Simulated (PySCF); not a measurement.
Gas-phase reaction: 2 AlCl3.NH3 → AlCl + AlH + 2 N + 5 HCl

Energies from PySCF (xtb for GFN2), thermal terms from the rigid-rotor harmonic-oscillator model, ideal gas at 1 bar. † marks an energy on the PBE0/def2-TZVP geometry and frequencies; other levels use their own. CCSD(T) freezes the core. Open shells (unrestricted): N (multiplicity 4); the rest are closed-shell singlets. GFN2 has no spin-polarisation term. B3LYP is the form with VWN-RPA correlation. Adducts (AlCl3.NH3) have no counterpoise correction, and HF, PBE, BLYP, B3LYP and PBE0 lack dispersion. CCSD(T) isn't extrapolated to the basis-set limit. The harmonic model lacks anharmonicity and excited electronic states, which grow with temperature; levels with a mode under 35 cm⁻¹ are left out. Soft modes under 120 cm⁻¹ make the harmonic entropy rough for AlCl3.NH3.

ΔH° and ΔS° at 298 K: B3LYP/def2-TZVP† 2178 kJ, 912 J/K; CCSD(T)/def2-SVP† 2109 kJ, 912 J/K; GFN2-xTB 3025 kJ, 886 J/K; HF/def2-TZVP† 1704 kJ, 912 J/K.

Problem. With the heat capacities included, give log10 K (1 bar) at 800, 1400, 1600, 1800, 2000 K from B3LYP/def2-TZVP†, CCSD(T)/def2-SVP†, GFN2-xTB, HF/def2-TZVP†.

Solution. 
```tsv
T (K)	B3LYP/def2-TZVP†	CCSD(T)/def2-SVP†	GFN2-xTB	HF/def2-TZVP†
800	-94.4	-89.9	-151.3	-63.5
1400	-33.8	-31.2	-67.1	-16.1
1600	-23.7	-21.5	-53.1	-8.3
1800	-16.0	-14.0	-42.3	-2.2
2000	-9.8	-8.0	-33.6	2.6
```
